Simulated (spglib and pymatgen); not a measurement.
```
CaGa4
1.0
    3.05378    -3.04583     0.00000
    3.05378     3.04583     0.00000
   -3.01542     0.00000     5.28535
Ca Ga
1 4
Cartesian
  0.00000   0.00000   0.00000
  0.08604   0.00000   4.06607
  3.00611   0.00000   1.21928
  1.54607  -1.57250   2.64268
  1.54607   1.57250   2.64268
```

**Question.** Compute the reciprocal basis b1, b2, b3 (a_i·b_j = 2π δ_ij).

**Answer.** rows in 1/Å:
```
 1.0288  -1.0314   0.5869
 1.0288   1.0314   0.5869
 0.0000   0.0000   1.1888
```

Zone volume 2.523 Å⁻³.

**Question.** Reduce the Γ-centred 11×11×8 Monkhorst–Pack mesh by symmetry and time reversal: how many points are left?

**Answer.** 270 of 968.

Structure: Materials Project mp-2461, relaxed with DFT. By spglib and pymatgen, symprec 0.01 Å.
